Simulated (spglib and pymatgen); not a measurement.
```cif
data_AgTe2Y
_chemical_formula_sum 'Y1 Ag1 Te2'
_space_group_name_H-M_alt 'P3m1'
_space_group_IT_number 156
_space_group_name_Hall 'P 3 -2"'
_cell_length_a 4.47962
_cell_length_b 4.47962
_cell_length_c 7.32688
_cell_angle_alpha 90.000
_cell_angle_beta 90.000
_cell_angle_gamma 120.000
loop_
_atom_site_label
_atom_site_type_symbol
_atom_site_symmetry_multiplicity
_atom_site_Wyckoff_symbol
_atom_site_fract_x
_atom_site_fract_y
_atom_site_fract_z
_atom_site_occupancy
Y1 Y 1 a 0.00000 0.00000 0.98428 1
Ag1 Ag 1 b 0.33333 0.66667 0.38715 1
Te1 Te 1 b 0.33333 0.66667 0.76267 1
Te2 Te 1 c 0.66667 0.33333 0.23090 1
```

Task: What layers does a cut along (001) meet, and what is the surface unit cell?

Result: Surface mesh 4.480 Å × 4.480 Å, angle 120.0°, area 17.38 Å². The stacking repeats (up to a lateral shift) every 7.327 Å. Layers (atoms within 0.1 Å grouped), per mesh:

| layer | height (Å) | atoms | gap to next (Å) |
|---|---|---|---|
| 1 | 0.00 | Te | 1.62 |
| 2 | 1.62 | Y | 1.81 |
| 3 | 3.43 | Te | 1.14 |
| 4 | 4.58 | Ag | 2.75 |

Coordinates from mp-1215907 of the Materials Project (computed, not measured). (spglib and pymatgen; tolerance 0.01 Å.)
